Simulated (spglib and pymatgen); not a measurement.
Simulated powder pattern, Cu Kα1, λ = 1.54056 Å (kinematic, ideal powder, no thermal factors, no anomalous dispersion; the 14 strongest lines at most, above 1 %, up to 2θ = 90°):

```
2θ (°)  I/Imax (%)
------  ----------
30.70           33
37.84          100
41.00           17
43.97           62
46.79          7.3
49.49          8.2
52.08           12
54.58          7.2
63.94           33
72.59           11
76.76           28
78.81          7.2
80.85          9.2
88.92          9.1
```

Q: To which candidate does the pattern belong?
A) LuGePd, Imm2 (No. 44), a = 4.3699 Å, b = 20.6624 Å, c = 7.6093 Å, α = β = γ = 90.00°
B) TiGeRu, Ima2 (No. 46), a = 7.2428 Å, b = 11.4579 Å, c = 6.6163 Å, α = β = γ = 90.00°
C) Lu4Ge6Ru7, Im-3m (No. 229), a = b = c = 8.2298 Å, α = β = γ = 90.00°
D) ZrGeRu, Ima2 (No. 46), a = 7.5057 Å, b = 11.6728 Å, c = 6.7821 Å, α = β = γ = 90.00°

A: C, Lu4Ge6Ru7, Im-3m (No. 229), a = b = c = 8.2298 Å, α = β = γ = 90.00°

Other candidates: TiGeRu, DFT-relaxed, Materials Project mp-1188712; LuGePd, DFT-relaxed, Materials Project mp-1106214; ZrGeRu, DFT-relaxed, Materials Project mp-637736.

Structure: Materials Project mp-505680, relaxed with DFT. By spglib and pymatgen, symprec 0.01 Å.
